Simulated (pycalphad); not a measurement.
Source of the numbers: pycalphad with the COST 507 light-alloy database (1999); pressure 1 atm. The database dates from 1999; later assessments differ in places, in temperatures and in the compounds included. Phase fractions are per mole of atoms.

Question: Give the equilibrium state of Al-28.3Sn (at.%) at 527 °C.

Answer: 
```
T = 800.00 K, P = 101325 Pa, N = 1 mol of atoms
G = -37221 J/mol, H = 18966 J/mol, S = 70.23 J/(mol K)  (SER reference)
chemical potentials (J/mol): Al -30183, Sn -55051
phase             fraction      x(Al)      x(Sn)
FCC_A1              0.5780     0.9985     0.0015
LIQUID              0.4220     0.3314     0.6686
```

Question: Give the equilibrium state of Al-28.3Sn (at.%) at 127 °C.

Answer: 
```
T = 400.00 K, P = 101325 Pa, N = 1 mol of atoms
G = -14314 J/mol, H = 2651 J/mol, S = 42.41 J/(mol K)  (SER reference)
chemical potentials (J/mol): Al -11710, Sn -20911
phase             fraction      x(Al)      x(Sn)
FCC_A1              0.7164     1.0000   1.76e-06
BCT_A5              0.2836     0.0022     0.9978
```

FCC_A1 is fcc; BCT_A5 is bct (Sn).
